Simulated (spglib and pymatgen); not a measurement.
Total pair distribution g(r) of the ideal crystal, all pairs weighted alike, broadened by a Gaussian of σ = 0.08 Å:

(r (Å), g(r)): (1.6, 0.00); (1.7, 0.01); (1.8, 0.28); (1.9, 1.83); (2.0, 2.55); (2.1, 1.02); (2.2, 0.76); (2.3, 0.42); (2.4, 0.66); (2.5, 1.97); (2.6, 2.28); (2.7, 1.25); (2.8, 0.50); (2.9, 1.26); (3.0, 1.42); (3.1, 0.54); (3.2, 0.06); (3.3, 0.00); (3.4, 0.06); (3.5, 0.77); (3.6, 2.30); (3.7, 1.77); (3.8, 0.99); (3.9, 0.70); (4.0, 0.78); (4.1, 1.57); (4.2, 1.76); (4.3, 1.77); (4.4, 1.97); (4.5, 0.99); (4.6, 0.43); (4.7, 0.46); (4.8, 0.14); (4.9, 0.07); (5.0, 0.37); (5.1, 0.88); (5.2, 1.52); (5.3, 1.62); (5.4, 1.05); (5.5, 1.32); (5.6, 0.99); (5.7, 0.52); (5.8, 0.59); (5.9, 0.92); (6.0, 0.55)

Q: Pick the candidate that matches the pair distribution.
(A) Dy2Pt2O7, Fd-3m, origin choice 1 (No. 227), a = b = c = 10.1889 Å, α = β = γ = 90.00°
(B) Hg2Pt2O7, Fd-3m, origin choice 1 (No. 227), a = b = c = 10.2249 Å, α = β = γ = 90.00°
(C) Tm2Pt2O7, Fd-3m, origin choice 1 (No. 227), a = b = c = 10.0906 Å, α = β = γ = 90.00°
(D) Hg(IO3)2, P2₁ (No. 4), a = 5.7760 Å, b = 5.6362 Å, c = 8.9861 Å, α = γ = 90.00°, β = 103.05°

A: B, Hg2Pt2O7, Fd-3m, origin choice 1 (No. 227), a = b = c = 10.2249 Å, α = β = γ = 90.00°

Other candidates: Dy2Pt2O7, DFT-relaxed, Materials Project mp-1178365; Hg(IO3)2, DFT-relaxed, Materials Project mp-23407; Tm2Pt2O7, DFT-relaxed, Materials Project mp-1101257.

The structure is the DFT-relaxed one (GGA, GGA+U or r2SCAN) of Materials Project entry mp-755465. Analysis: spglib and pymatgen, 0.01 Å.
